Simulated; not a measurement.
# Lattice dynamics of GeH2 (model cell, started as CdI2 type), part 2 of 3

How does GeH2 (model cell, started as CdI2 type) vibrate, and is this structure a minimum?

DFT PBEsol, scalar-relativistic, plane waves, PAW.

So far. Step 4 (Tight relaxation): The largest force component left is 0.0033 meV/Å and the pressure is 0.000 GPa, within the tolerances set. The cell now holds 8.88 Å³/atom. The relaxed cell has a = 3.264, c = 2.887 Å (conventional setting).

The structure was built from a prototype and need not be the compound's stable phase.

### Step 5. Modes at Γ

The zone centre comes first: it holds the modes that light can see, as far as symmetry allows. No field response is asked, since the mesh shows no gap.

The input, input.yaml:

```yaml
crystal:
  lattice:
    - [3.2636993612, 0.0, 0.0]
    - [-1.6318496806, 2.8264465571, 0.0]
    - [0.0, 0.0, 2.887496109]
  atoms:
    - { symbol: Ge, position: [0.0, 0.0, 0.0] }
    - { symbol: H, position: [0.3333333333, 0.6666666667, 0.2221277422] }
    - { symbol: H, position: [0.6666666667, 0.3333333333, 0.7778722578] }
kpoints:
  mp_grid: { grid: [12, 12, 16] }
hamiltonian:
  xc: pbesol
scf:
  occupations: { method: methfessel_paxton, width: 0.15 }
output:
  eigenvalues: true
phonons:
  method: dfpt
```

Run with:

```sh
> dft run input.yaml --threads 4 --pin off --max-ram 7168MiB --backend cpu --events-out ev --progress --plain --runs-dir out
```

Numbers of over 12 decimals in the logs are rounded to 6 here.

The log of the run:

```text
[...]
Crystal: 3 atoms, lattice volume = 26.636 Å³
Basis set: ecut = 420 eV, 525 PW (Γ), exchange–correlation on 48×48×40 points (8 copies of the dense FFT grid, shifted against one another)
Bands: 12, of which v1, the nominal top of the filled ones, is band 8 counted from 1 (7 counted from 0)
Symmetry: 12 space group operations
k-points: 632 of 2304 (irreducible under 2 space group operations, time reversal used)
[...]
SCF iter   1: F=—  HF=-4283.290628 eV  |F-HF|=—  |Δ(HF+E_count)|=         —  Δρ=3.81e-3  dr2=1.69e-3  ethr=1.77e-3  ⟨swp⟩=4.8  Hψ=38080  notcnv=0
[...]
SCF iter   8: F=-4283.289936 eV  HF=-4283.289936 eV  |F-HF|=9.09e-13  |Δ(HF+E_count)|=  1.36e-11  S|Δr|=    0.00e0  Δρ=2.45e-8  dr2=1.48e-13  ethr=1.00e-12  ⟨swp⟩=5.2  Hψ=28071  notcnv=0
SCF 1 converged in 8 iterations: F = -4283.289936 eV  dr2 = 1.48e-13
[...]
DFPT response loops at Γ: preconditioner auto → Kerker (q_TF=auto, 2.506 Å⁻¹) (partly filled bands, converged f_vac=0.000); β = 1.00, the filter's whole step (`scf.mixing.beta` (0.50) is not read by the response loops under this deck's `scf.mixing.preconditioner`; to damp them name `kerker` or `kerker_dos`, under which they read `scf.mixing.beta`, and type it under 1.00, their step now; both keys bind the ground state too); Broyden in place of MSR1
SCF converged after 8 iterations
[...]
Free energy (F): -4283.289936 eV
[...]
Internal energy: -4283.290214 eV  (E = F + TS)
E sigma→0 (E₀):  -4283.290005 eV
Entropy (-TS):   0.000279 eV (0.093 meV/atom)
Fermi energy:    7.956976 eV
[...]
--- Band table (eV; the first three rows and the last of 632) ---
  k-point 0: bands = [... 4 lower, -16.6360, -5.3447, 8.0037, 12.1042, 12.1042, 12.1877, 15.1904, 16.3476]
  k-point 1: bands = [... 4 lower, -16.6375, -5.2817, 7.7576, 12.1626, 12.1626, 12.2219, 14.3098, 17.2980]
  k-point 2: bands = [... 4 lower, -16.6417, -5.0936, 7.0437, 12.3125, 12.3349, 12.3349, 13.5286, 17.4823]
  k-point 631: bands = [... 4 lower, -16.5991, 0.7850, 3.7976, 4.9939, 6.4375, 10.3366, 11.4402, 18.7419]
--- Phonons (Γ-DFPT): 4 representative perturbations + reference, on 632 of 2304 k-points (Σ response iterations 15) ---
  k mesh reduced under 2 symmetry operations, with k and −k counted as one. Each operation leaves every solved perturbation unchanged. A smaller set is not used because it would not reduce the number of displacements times k-points to solve
  ASR residual: 1.330e-5 → 0.000e0 eV/Å²; symmetrization residual: 6.293e-7 eV/Å²
  ASR residual per site (eV/Å²): 1.33e-5 1.49e-6 1.49e-6
  Γ frequencies (cm⁻¹): -523.45 -523.45 0.00 0.00 0.00 531.77 929.71 929.71 931.17
  non-analytic LO–TO correction: not included (Born effective charges unavailable; polar crystals: no LO–TO splitting at Γ)
```

The job ended after 16 s (4 threads of Arm Neoverse V2, shared host; peak memory 0.83 GiB; 58 s of CPU time).

In the SCF lines HF is the Harris–Foulkes energy and dr2 the Hartree energy of the density residual, in eV; the loop may stop once dr2 is under the threshold and the program's other checks hold. Hψ counts applications of the Hamiltonian.

Numbers from this step:

```yaml
sum_rule_residual_before_enforcement: 1.33e-5 eV/Å²
point_group: -3m
highest_optical_mode_at_the_zone_centre_no_lo_to_term: 931.2 cm⁻¹
lowest_optical_zone_centre_mode: -523.5 cm⁻¹
```

Patterns of degenerate modes are one choice out of their space. Modes at Γ, with each element's share of the kinetic energy (negative means imaginary):

| mode | frequency (cm⁻¹) | symmetry | Ge % | H % |
| --- | --- | --- | --- | --- |
| 1 | -523.5 | Eu | 3 | 97 |
| 2 | -523.5 | Eu | 3 | 97 |
| 3 | 0.0 | acoustic | 97 | 3 |
| 4 | 0.0 | acoustic | 97 | 3 |
| 5 | 0.0 | acoustic | 97 | 3 |
| 6 | 531.8 | A2u | 3 | 97 |
| 7 | 929.7 | Eg | 0 | 100 |
| 8 | 929.7 | Eg | 0 | 100 |
| 9 | 931.2 | A1g | 0 | 100 |

Displacements in mode 2 (-523.5 cm⁻¹), the largest set to 1:
```
Ge1 -0.03  0.00  0.00
H2   1.00  0.00  0.00
H3   1.00  0.00  0.00
```

Displacements in mode 9 (931.2 cm⁻¹), the largest set to 1:
```
Ge1  0.00  0.00  0.00
H2   0.00  0.00 -1.00
H3   0.00  0.00  1.00
```

Before it was imposed, the acoustic sum rule was missed by 1.3e-5 eV/Å². Small misses are needed for a sound result but don't prove that mesh and cutoff are converged. The lowest optical mode is imaginary, 523.5i cm⁻¹, so the energy falls along it.

### Step 6. The dispersion

Stability and thermal properties need the whole zone. Linear response on a 3×3×4 q mesh gives force constants as far as a supercell of that size would.

Edit input.yaml of step 5 so:

```diff
@@ -19 +19,9 @@
   method: dfpt
+  qmesh: [3, 3, 4]
+  temperatures: { t_max: 1000, t_step: 50 }
+  qpath:
+    path:
+      - [[0.0, 0.0, 0.0], [0.5, 0.0, 0.0], [0.33333333, 0.33333333, 0.0], [0.0, 0.0, 0.0], [0.0, 0.0, 0.5], [0.5, 0.0, 0.5], [0.33333333, 0.33333333, 0.5], [0.0, 0.0, 0.5]]
+      - [[0.5, 0.0, 0.5], [0.5, 0.0, 0.0]]
+      - [[0.33333333, 0.33333333, 0.5], [0.33333333, 0.33333333, 0.0]]
+    npoints: 10
```

The log of the run:

```text
Warning: phonons: the dynamical matrix that this run interpolates holds no multipole term above the dipole-dipole one, and a site of this crystal is no centre of inversion, so its interpolated transverse optical and acoustic branches and sound speeds can stay off near Gamma, and the density of states and the thermodynamics with them. What a run solves at a wave vector of phonons.qpoints, Gamma apart, where the deck admits one, is free of this, and under fd what a larger phonons.supercell samples
[...]
Crystal: 3 atoms, lattice volume = 26.636 Å³
Basis set: ecut = 420 eV, 525 PW (Γ), exchange–correlation on 48×48×40 points (8 copies of the dense FFT grid, shifted against one another)
Bands: 12, of which v1, the nominal top of the filled ones, is band 8 counted from 1 (7 counted from 0)
Symmetry: 12 space group operations
k-points: 255 of 2304
[...]
SCF iter   1: F=—  HF=-4283.290627 eV  |F-HF|=—  |Δ(HF+E_count)|=         —  Δρ=3.81e-3  dr2=1.68e-3  ethr=1.77e-3  ⟨swp⟩=4.8  Hψ=15362  notcnv=0
[...]
SCF iter   8: F=-4283.289936 eV  HF=-4283.289936 eV  |F-HF|=1.82e-12  |Δ(HF+E_count)|=  1.46e-11  S|Δr|=    0.00e0  Δρ=2.89e-8  dr2=1.86e-13  ethr=1.00e-12  ⟨swp⟩=5.3  Hψ=11389  notcnv=0
SCF 1 converged in 8 iterations: F = -4283.289936 eV  dr2 = 1.86e-13
[...]
SCF iter   3: F=-4283.289936 eV  HF=-4283.289936 eV  |F-HF|=3.64e-12  |Δ(HF+E_count)|=    0.00e0  S|Δr|=    0.00e0  Δρ=3.90e-8  dr2=3.55e-13  ethr=1.00e-12  ⟨swp⟩=1.0  Hψ=7152  notcnv=0
SCF 2 converged in 3 iterations: F = -4283.289936 eV  dr2 = 3.55e-13
phonons: the bands overlap, so this run is a metal and interpolates without the dipole-dipole term. If the crystal is really an insulator or semiconductor, its LO-TO splitting is missing
NSCF: frozen V_eff on 255 k-points
[...]
DFPT response loops at q = (0, 0, 0) (fractional): preconditioner auto → Kerker (q_TF=auto, 2.506 Å⁻¹) (partly filled bands, converged f_vac=0.000); β = 1.00, the filter's whole step (`scf.mixing.beta` (0.50) is not read by the response loops under this deck's `scf.mixing.preconditioner`; to damp them name `kerker` or `kerker_dos`, under which they read `scf.mixing.beta`, and type it under 1.00, their step now; both keys bind the ground state too); Broyden in place of MSR1
[...]
SCF converged after 8 iterations
[...]
Free energy (F): -4283.289936 eV
[...]
Internal energy: -4283.290214 eV  (E = F + TS)
E sigma→0 (E₀):  -4283.290005 eV
Entropy (-TS):   0.000279 eV (0.093 meV/atom)
Fermi energy:    7.956976 eV
[...]
--- Band table (eV; the first three rows and the last of 255) ---
  k-point 0: bands = [... 4 lower, -16.6360, -5.3447, 8.0037, 12.1042, 12.1042, 12.1877, 15.1904, 16.3476]
  k-point 1: bands = [... 4 lower, -16.6375, -5.2817, 7.7576, 12.1626, 12.1626, 12.2219, 14.3098, 17.2980]
  k-point 2: bands = [... 4 lower, -16.6417, -5.0936, 7.0437, 12.3125, 12.3349, 12.3349, 13.5286, 17.4823]
  k-point 254: bands = [... 4 lower, -16.5968, 2.9055, 3.4293, 3.4293, 6.1384, 9.8960, 9.8960, 21.1261]
--- Phonons (Γ-DFPT): 4 representative perturbations + reference (Σ response iterations 15) ---
  ASR residual: 1.504e-5 → 0.000e0 eV/Å²; symmetrization residual: 6.180e-7 eV/Å²
  ASR residual per site (eV/Å²): 1.50e-5 7.21e-7 7.21e-7
  Γ frequencies (cm⁻¹): -523.45 -523.45 0.00 0.00 0.00 531.77 929.71 929.71 931.17
--- Phonons (arbitrary-q DFPT): 10 irreducible q on the 3×3×4 mesh ---
  q = [0.0000, 0.0000, 0.0000] (star 1, of the zone-centre solve; hermiticity 5.84e-7, symmetrization 2.92e-12): -523.45 -523.45 0.00 0.00 0.00 531.77 929.71 929.71 931.17
  q = [0.0000, 0.0000, 0.2500] (star 2, 4 solved perturbations in 3488 linear systems a pass and spin channel, the states on 1248 of 2304 k-point pairs; hermiticity 1.65e-7, symmetrization 6.59e-12): -356.19 -356.19 83.13 83.13 88.45 644.47 890.18 899.87 899.87
[...]
q = [0.0000, 0.3333, 0.0000] (star 6, 6 solved perturbations on 1248 of 2304 k-point pairs; hermiticity 9.92e-8, symmetrization 2.15e-12): -90.73 25.17 124.24 381.37 424.21 516.27 719.43 839.50 895.60
[...]
sum rule: each row above includes the acoustic sum rule's correction from the zone centre's row sums; it moved no ω² by more than (0.44 cm⁻¹)²
  mesh force constants: q→R imaginary residual 0.00e0; ASR residual 1.504e-5 → 0.000e0 eV/Å²; symmetrization residual 3.997e-15 eV/Å²
  interpolated dispersion: 93 rows × 9 modes
  density of states and harmonic sums: on the 24×24×24 q-mesh, interpolated from the force constants of a 3×3×4 supercell (no non-analytic term)
  largest difference from the sums on the solved wave vectors: F 5.67e-3 eV, S 1.60e-5 and C_V 7.88e-6 eV/K
  zero-point energy: 0.227906 eV/cell   skipped modes (ω ≤ 0): 2364, of them read as no rigid motion or as one in doubt: 2361 (1.781e0 modes/cell left out, lowest -731.24 cm⁻¹)   left out of the sums: 1.98e-1 of the cell's modes: C_V's classical limit lies that fraction below 3 k_B per atom; for a crystal, a wire or a layer, F and S can be off by more, and a phonons.interpolated_qmesh denser along its periods is the remedy for the sampling
```

Elapsed: 4.2 min, on 4 threads; peak memory 1.9 GiB.

Numbers from this step:

```yaml
sum_rule_residual_before_enforcement: 1.50e-5 eV/Å²
lowest_frequency_on_the_path: -731.2 cm⁻¹
highest_frequency_on_the_path_or_at_a_solved_wavevector: 936.7 cm⁻¹
lowest_mode_on_the_q_mesh_acoustic_modes_at_gamma_apart: -731.2 cm⁻¹
```

Frequencies (cm⁻¹) solved at each irreducible wavevector; negative means imaginary. Frequencies by wavevector, by row:

| q in reciprocal lattice units | star | mode 1 | mode 2 | mode 3 | mode 4 | mode 5 | mode 6 | mode 7 | mode 8 | mode 9 |
| --- | --- | --- | --- | --- | --- | --- | --- | --- | --- | --- |
| 0 0 0 | 1 | -523.5 | -523.5 | 0 | 0 | 0 | 531.8 | 929.7 | 929.7 | 931.2 |
| 0 0 0.25 | 2 | -356.2 | -356.2 | 83.1 | 83.1 | 88.5 | 644.5 | 890.2 | 899.9 | 899.9 |
| 0 0 -0.5 | 1 | -256.2 | -256.2 | 135.3 | 163.1 | 163.1 | 752.4 | 802.2 | 802.2 | 843.6 |
| 0 0.3333 0 | 6 | -90.7 | 25.2 | 124.2 | 381.4 | 424.2 | 516.3 | 719.4 | 839.5 | 895.6 |
| 0 0.3333 0.25 | 6 | -120.1 | -117.3 | 107.7 | 280.3 | 400.2 | 530 | 772 | 823.6 | 895.9 |
| 0 0.3333 -0.5 | 6 | -107.8 | -96.6 | 142.3 | 368.9 | 423.5 | 476.9 | 760.3 | 815 | 880.6 |
| 0 0.3333 -0.25 | 6 | -92.5 | -89.6 | 136.9 | 256.2 | 467.1 | 517.6 | 774.4 | 814.1 | 871.8 |
| 0.3333 0.3333 0 | 2 | -731.2 | 31 | 111.1 | 111.1 | 479.4 | 479.4 | 745.9 | 797.5 | 797.5 |
| 0.3333 0.3333 0.25 | 4 | -455.9 | 27.4 | 27.4 | 100.8 | 387.3 | 387.3 | 690.7 | 842.9 | 842.9 |
| 0.3333 0.3333 -0.5 | 2 | -307.3 | -193.6 | -193.6 | 202.1 | 258.2 | 258.2 | 545.5 | 838 | 838 |

Interpolated from a 3×3×4 q mesh. Phonon branches along the path, in cm⁻¹:

| point | branch 1 | branch 2 | branch 3 | branch 4 | branch 5 | branch 6 | branch 7 | branch 8 | branch 9 |
| --- | --- | --- | --- | --- | --- | --- | --- | --- | --- |
| Γ | -524 | -524 | 0 | 0 | 0 | 532 | 930 | 930 | 931 |
| halfway | -169 | 44 | 120 | 215 | 387 | 566 | 724 | 901 | 912 |
| M | -270 | -52 | 52 | 299 | 516 | 537 | 704 | 816 | 834 |
| halfway | -562 | 37 | 44 | 173 | 462 | 572 | 714 | 805 | 831 |
| K | -731 | 31 | 111 | 111 | 479 | 479 | 746 | 798 | 798 |
| halfway | -166 | 42 | 137 | 201 | 469 | 517 | 692 | 877 | 919 |
| Γ | -524 | -524 | 0 | 0 | 0 | 532 | 930 | 930 | 931 |
| halfway | -356 | -356 | 83 | 83 | 88 | 644 | 890 | 900 | 900 |
| A | -256 | -256 | 135 | 163 | 163 | 752 | 802 | 802 | 844 |
| halfway | -128 | 81 | 127 | 390 | 404 | 534 | 803 | 814 | 871 |
| L | -309 | -88 | 144 | 281 | 374 | 572 | 646 | 823 | 871 |
| halfway | -321 | -125 | 118 | 248 | 294 | 428 | 601 | 841 | 849 |
| H | -307 | -194 | -194 | 202 | 258 | 258 | 546 | 838 | 838 |
| halfway | -136 | 104 | 121 | 400 | 406 | 474 | 764 | 811 | 886 |
| A | -256 | -256 | 135 | 163 | 163 | 752 | 802 | 802 | 844 |
| jump to L | -309 | -88 | 144 | 281 | 374 | 572 | 646 | 823 | 871 |
| halfway | -222 | -80 | 84 | 286 | 416 | 558 | 680 | 813 | 873 |
| M | -270 | -52 | 52 | 299 | 516 | 537 | 704 | 816 | 834 |
| jump to H | -307 | -194 | -194 | 202 | 258 | 258 | 546 | 838 | 838 |
| halfway | -456 | 27 | 27 | 101 | 387 | 387 | 691 | 843 | 843 |
| K | -731 | 31 | 111 | 111 | 479 | 479 | 746 | 798 | 798 |

The phonon branches as a text plot (rows in cm⁻¹):

```
    902 |******      **********      ****     ***   ****
    832 |    * **** * *        **********************************
    763 |  * **   ****  *       ***  **         *  *           **
    693 |   *  ***   ***       *   *   *       *  *   *****  **
    624 |            **      **     *   ***  **  *  **     **
    554 |****  **** *   *****          **  **   *   *******
    485 |    ***** *   *             **  *              ***    **
    415 |   **    * *   *            **   *    **     **     **
    346 |     *      **             * ****   *****  **      *
    276 |  *   **                  *   ********  ** ********
    207 |   *    *     *          *        ***    **       *
    137 |  ***    *******      ************   ********      *  **
     68 | *** ***** ******* ***     **         **     *****  ****
     -1 |**  *    ***    ****                *               *
    -71 |    ****    **            *  ****    *  *  *******
   -140 |   * *        *           ****   ** * ****        **
   -210 |             *           *        ** *   **  ***
   -279 |  *   *        *      ***     **   **      **   **
   -349 |       *        *    *          ***               **
   -418 | *              *   *
   -488 |**          *    * *                                *
   -557 |        *         *                                  *
   -627 |
   -696 |         ***                                          **
         Γ     M   K       Γ     A      L   H     A|L    M|H    K
```

Tetrahedra on a 24×24×24 mesh, mean over bins of 20 cm-1. Interpolated from a 3×3×4 q mesh. Table of phonon density of states by wavenumber; read off at these points:

wavenumber (cm⁻¹), phonon density of states (1/cm⁻¹/cell) and a bar:
```
     -730     0.0000 
     -690     0.0001 
     -630     0.0002 
     -590     0.0003 
     -550     0.0003 
     -510     0.0005 #
     -450     0.0008 #
     -410     0.0009 #
     -370     0.0012 ##
     -330     0.0020 ###
     -270     0.0032 ####
     -230     0.0033 #####
     -190     0.0038 #####
     -130     0.0062 #########
      -90     0.0113 ################
      -50     0.0051 #######
      -10     0.0025 ####
       50     0.0098 ##############
       90     0.0088 ############
      130     0.0180 #########################
      170     0.0046 ######
      230     0.0052 #######
      270     0.0081 ###########
      310     0.0060 ########
      350     0.0074 ##########
      410     0.0065 #########
      450     0.0042 ######
      490     0.0038 #####
      550     0.0087 ############
      590     0.0039 #####
      630     0.0029 ####
      670     0.0038 #####
      730     0.0083 ############
      770     0.0062 #########
      810     0.0215 ##############################
      850     0.0125 #################
      870     0.0196 ###########################
      910     0.0080 ###########
      950     0.0000
```

[end of part 2 of 3]

[Logs are printed without paths, hosts, clocks, repeated set-up lines and the standing remarks that a program may print on its own settings, such as how far it seeks lower states.]

[Hosts, paths, dates, database ids (printed as entryN), source tags and the programs' standing remarks are cut or masked in the printed files.]
